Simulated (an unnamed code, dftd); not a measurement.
Reaction: C3H9N (SMILES CC(C)N) → C3H9N (propan-1-amine, SMILES C(CC)N)
Each species at its own B3LYP-D3(BJ)/def2-TZVP minimum (unnamed code), one conformer.

Property: isomerisation energy (electronic), in kcal/mol. Open shells are spin-unrestricted; no spin-orbit coupling. Correlated methods leave the cores frozen. No relativity. Double hybrids freeze cores in their MP2 part.

```csv
level,program,isomerisation energy (kcal/mol)
HF/cc-pVDZ,unnamed code,2.0
HF/cc-pVTZ,unnamed code,2.0
r2SCAN/def2-TZVPD,unnamed code,3.1
r2SCANh-D4/def2-TZVPD,unnamed code + dftd4,3.1
CAM-B3LYP/def2-TZVPD,unnamed code,2.6
B2PLYP/def2-TZVPD,unnamed code,2.7
CCSD(T)/cc-pVTZ,unnamed code,3.1
CCSDT(Q)/cc-pVDZ,unnamed code,3.0
```
